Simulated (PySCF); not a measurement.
Gas-phase reaction: GeO₂ + 4 H → GeH₄ + O₂

Method: PySCF energies plus ideal-gas RRHO corrections (1 bar). † marks an energy on the PBE0/def2-TZVP geometry and frequencies; other levels use their own. MP2 and CCSD(T) freeze the core. 6-31G* has spherical d functions here. Open shells (unrestricted): H (multiplicity 2), O₂ (multiplicity 3); the rest are closed-shell singlets. B3LYP is the form with VWN-RPA correlation. Ge: all electrons, no relativistic terms. GeO₂: computed as isolated molecules; such fragments, hydroxides, amides, oligomers or adducts are transient or little studied in the gas. MP2 isn't extrapolated to the basis-set limit; its ΔH°(298 K) is -640.0 kJ in def2-SVP and -611.7 kJ in def2-TZVPP. CCSD(T) isn't extrapolated to the basis-set limit; its ΔH°(298 K) is -732.2 kJ in def2-SVP and -714.3 kJ in def2-TZVPP. The harmonic model lacks anharmonicity and excited electronic states, which grow with temperature; levels with a mode under 35 cm⁻¹ are left out. Warning, large T1 diagnostic: GeO₂ (CCSD(T)/def2-SVP†, CCSD(T)/def2-TZVPP†).

```tsv
level	ΔE electronic, kJ	ΔH°(298 K), kJ	ΔS°(298 K), J/K	ΔG°(2500 K), kJ
B3LYP/6-31G*	-841	-786	-283	32
BLYP/def2-TZVP†	-751	-695	-281	118
CCSD(T)/def2-SVP†	-788	-732	-281	81
CCSD(T)/def2-TZVPP†	-771	-714	-281	99
HF/def2-TZVP†	-734	-677	-281	136
MP2/def2-TZVPP†	-668	-612	-281	202
PBE0/def2-QZVP†	-786	-730	-281	83
PBE0/def2-SVP†	-830	-774	-281	40
LDA/def2-TZVP†	-828	-772	-281	42
ωB97M-V/def2-TZVP†	-798	-742	-281	72
ωB97X-V/def2-TZVP†	-815	-759	-281	55
```
ΔH° is lowest at B3LYP/6-31G* and highest at MP2/def2-TZVPP†. No reference value is set beside these.
